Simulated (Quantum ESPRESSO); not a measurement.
```
CELL_PARAMETERS angstrom
      2.06341     1.19131     7.68631
     -2.06341     1.19131     7.68631
      0.00000    -2.38263     7.68631
ATOMIC_POSITIONS crystal
  N  0.50000 0.50000 0.50000
  Cl 0.00000 0.00000 0.00000
  Ba 0.23051 0.23051 0.23051
  Ba 0.76949 0.76949 0.76949
```

The PBEsol cell relaxed from Materials Project entry mp-1018099 was given an isotropic strain of +2 % on all lattice vectors, and the atoms were relaxed again.

Problem. What does PBEsol (Quantum ESPRESSO, PseudoDojo norm-conserving, 84 Ry, without SOC) give for the electronic structure near the Fermi level?

Solution. The PBEsol gap is direct, 1.06 eV at F. 

The structure is a Materials Project entry; no match was found in the copy of COD used, and its stability was not checked.
